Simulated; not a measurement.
Job for the program: R-CCSD(T)/aug-cc-pV(D+d)Z on PH3 (SMILES P) with ghost functions. Files ending in .json are basis or fitting sets from the Basis Set Exchange.

Input for the program:
```yaml
crystal:
  periodic: [false, false, false]
  atoms:
    - {symbol: P, position_ang: [0.13237967, 0.29905406, 0.72384090]}
    - {symbol: H, position_ang: [0.40506531, -0.00991112, -0.63407021]}
    - {symbol: H, position_ang: [1.44015577, 0.79083580, 0.96529953]}
    - {symbol: H, position_ang: [0.44821346, -1.00758304, 1.17497354]}
basis:
  gaussian:
    orbitals: aug-cc-pV_D+d_Z.json
    ghost_atoms:
      - {symbol: C, position_ang: [0.63546510, 0.24105810, 4.40212920]}
      - {symbol: C, position_ang: [-0.75839109, -0.35983900, 4.55785153]}
      - {symbol: H, position_ang: [1.11272750, 0.39614914, 5.37175237]}
      - {symbol: H, position_ang: [0.59522065, 1.20788600, 3.89650618]}
      - {symbol: H, position_ang: [1.28725805, -0.41128244, 3.81730438]}
      - {symbol: H, position_ang: [-0.71878022, -1.33159085, 5.05408889]}
      - {symbol: H, position_ang: [-1.23942421, -0.50106650, 3.58833360]}
      - {symbol: H, position_ang: [-1.40437696, 0.28867614, 5.15282116]}
magnetization: {spin_polarized: false}
correlation: {method: ccsd_t, electrons: outside_noble_gas}
scf: {lower_state_search: off}
```

Task: What total energy does the run end on?

Result: -342.6552 hartree (reference determinant -342.4777, T1 diagnostic 0.013).

Task: How many basis functions does it have, and what does it roughly cost on one machine?

Result: 159 functions; roughly 19 core-seconds.
